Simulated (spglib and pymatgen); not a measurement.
Space group Cmmm (No. 65); a = 14.8033 Å, b = 22.1943 Å, c = 3.7642 Å, α = 90.00°, β = 90.00°, γ = 90.00°

| atom | site | symmetry | x | y | z |
|---|---|---|---|---|---|
| Nd | 8p | ..m | 0.2477 | 0.1688 | 0.0000 |
| Nd | 4i | m2m | 0.0000 | 0.3750 | 0.0000 |
| Nd | 4i | m2m | 0.0000 | 0.1620 | 0.0000 |
| Nd | 2a | mmm | 0.0000 | 0.0000 | 0.0000 |
| Nd | 4g | 2mm | 0.3132 | 0.0000 | 0.0000 |
| In | 8q | ..m | 0.1022 | 0.2653 | 0.5000 |
| In | 8q | ..m | 0.1507 | 0.0695 | 0.5000 |
| In | 2c | mmm | 0.0000 | 0.5000 | 0.5000 |
| Ni | 8q | ..m | 0.3468 | 0.1017 | 0.5000 |

Task: Decompose the zone-centre vibrations into irreducible representations and say which are IR or Raman active.

Result: Point group mmm, 24 atoms in the primitive cell, 72 modes. Γ = 11Ag + 11B1g + 5B2g + 6B3g + 4Au + 9B1u + 13B2u + 13B3u. Acoustic: B1u + B2u + B3u. IR active: 8B1u + 12B2u + 12B3u. Raman active: 11Ag + 11B1g + 5B2g + 6B3g. Silent: 4Au. (Labels as in phonopy's character tables, standard setting.)

Structure: Materials Project mp-985562, relaxed with DFT. Worked out with spglib and pymatgen to 0.01 Å.
